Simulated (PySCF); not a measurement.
Gas-phase reaction: 2 GeF3 + 2 GeH4 ⇌ GeH2 + 3 GeH2F2

Method: PySCF energies (xtb for GFN2) plus ideal-gas RRHO corrections (1 bar). † marks an energy on the PBE0/def2-TZVP geometry and frequencies; other levels use their own. CCSD(T) freezes the core. Open shells (unrestricted): GeF3 (multiplicity 2); the rest are closed-shell singlets. GFN2 has no spin-polarisation term. B3LYP is the form with VWN-RPA correlation. Ge: all electrons, no relativistic terms. GeF3, GeH2, GeH2F2: computed as isolated molecules; such fragments, hydroxides, amides, oligomers or adducts are transient or little studied in the gas. CCSD(T) isn't extrapolated to the basis-set limit; its ΔH°(298 K) is -112.6 kJ in def2-SVP and -109.0 kJ in def2-TZVPP. The harmonic model lacks anharmonicity and excited electronic states, which grow with temperature; levels with a mode under 35 cm⁻¹ are left out.

ΔH° and ΔS° at 298 K: B3LYP/def2-TZVP† -97 kJ, 18 J/K; CCSD(T)/def2-TZVPP† -109 kJ, 18 J/K; GFN2-xTB -158 kJ, -12 J/K.

### Question
With the heat capacities included, give log10 K (1 bar) at 500, 800, 1200, 1600, 2000 K from B3LYP/def2-TZVP†, CCSD(T)/def2-TZVPP†, GFN2-xTB.

### Answer
```tsv
T (K)	B3LYP/def2-TZVP†	CCSD(T)/def2-TZVPP†	GFN2-xTB
500	11.1	12.3	15.8
800	7.3	8.0	9.7
1200	5.1	5.7	6.3
1600	4.1	4.5	4.7
2000	3.5	3.8	3.7
```
